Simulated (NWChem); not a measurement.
System: C2H5ClF2Si; SMILES CC(F)(F)[SiH2]Cl

```xyz
11

C     -1.1952    -1.2037     1.0340
C     -0.1175    -1.0459    -0.0001
F     -0.6690    -1.1588    -1.2443
F      0.7847    -2.0741     0.1220
Si     0.9412     0.5610     0.0499
Cl    -0.3232     2.1946    -0.0515
H     -1.9299    -0.3922     0.9413
H     -1.6985    -2.1693     0.8754
H     -0.7643    -1.1843     2.0447
H      1.8547     0.5640    -1.1209
H      1.6909     0.6128     1.3341
```
Atoms are numbered in this order, from 1.

Computed with NWChem. Medium grid unless said otherwise, to which SCAN and Minnesota functionals are sensitive. Coordinates come from a PBE0/def2-SVP optimisation. B3LYP is NWChem's, with the RPA form of VWN correlation.

Task: Order these by “dipole (D)”, lowest first: LDA (Slater exchange, VWN5)/def2-SVP; PBE/def2-SVP; B3LYP/def2-SVP; M06-2X/def2-SVP.

Result: PBE/def2-SVP (1.31), LDA (Slater exchange, VWN5)/def2-SVP (1.37), B3LYP/def2-SVP (1.43), M06-2X/def2-SVP (1.54)
